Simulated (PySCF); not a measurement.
Gas-phase reaction: Ga(OH)3 ⇌ GaH3 + 3 O

Method: PySCF energies plus ideal-gas RRHO corrections (1 bar). † marks an energy on the PBE0/def2-TZVP geometry and frequencies; other levels use their own. MP2 and CCSD(T) freeze the core. Open shells (unrestricted): O (multiplicity 3); the rest are closed-shell singlets. Spin-orbit splitting is ignored; it lowers the true energy and changes the entropy of O. Ga: all electrons, no relativistic terms. Ga(OH)3, GaH3: computed as isolated molecules; such fragments, hydroxides, amides, oligomers or adducts are transient or little studied in the gas. MP2 isn't extrapolated to the basis-set limit. CCSD(T) isn't extrapolated to the basis-set limit.

MP2/def2-SVP† gives ΔH°(298 K) = 1581 kJ.

Problem. What do PBE0/def2-TZVP, PBE/def2-SVP, CCSD(T)/def2-TZVPP† give?

Solution. PBE0/def2-TZVP: 1572 kJ; PBE/def2-SVP: 1669 kJ; CCSD(T)/def2-TZVPP†: 1569 kJ. For scale, ΔH°(298 K) is 1581 kJ at this level, 1596 kJ at ωB97M-V/def2-TZVP†, and runs from 838 to 2675 kJ over the 20 levels computed.
